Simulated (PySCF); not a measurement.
Gas-phase reaction: 3 TaCl₅ + N + 2 NH₃ → 3 TaCl₄NH₂ + 3 Cl

Method: PySCF energies plus ideal-gas RRHO corrections (1 bar). † marks an energy on the PBE0/def2-TZVP geometry and frequencies; other levels use their own. MP2 freezes the core. Open shells (unrestricted): N (multiplicity 4), Cl (multiplicity 2, electronic degeneracy 6); the rest are closed-shell singlets. Spin-orbit splitting is ignored; it lowers the true energy and changes the entropy of Cl. B3LYP is the form with VWN-RPA correlation. Ta: scalar-relativistic def2 core potential, no spin-orbit coupling. TaCl₄NH₂: computed as isolated molecules; such fragments, hydroxides, amides, oligomers or adducts are transient or little studied in the gas. MP2 isn't extrapolated to the basis-set limit; its ΔH°(298 K) is 148.6 kJ in def2-SVP and 195.5 kJ in def2-TZVPP. The harmonic model lacks anharmonicity and excited electronic states, which grow with temperature; levels with a mode under 35 cm⁻¹ are left out. Soft modes under 120 cm⁻¹ make the harmonic entropy rough for TaCl₅, TaCl₄NH₂.

```
level               ΔE electronic, kJ  ΔH°(298 K), kJ  ΔS°(298 K), J/K  ΔG°(800 K), kJ
------------------  -----------------  --------------  ---------------  --------------
B3LYP/def2-TZVP†                  134             142              -18             152
BLYP/def2-TZVP†                   135             143              -18             152
HF/def2-TZVP†                     166             174              -18             184
M06-2X/def2-TZVP†                 132             140              -18             150
MP2/def2-SVP†                     140             149              -18             158
MP2/def2-TZVPP†                   187             196              -18             205
PBE/def2-SVP                      144             151              -13             155
PBE0/def2-SVP†                    136             144              -18             154
r2SCAN/def2-TZVP†                 186             194              -18             204
ωB97M-V/def2-TZVP†                151             160              -18             169
```
ΔH° is lowest at M06-2X/def2-TZVP† and highest at MP2/def2-TZVPP†. No reference value is set beside these.
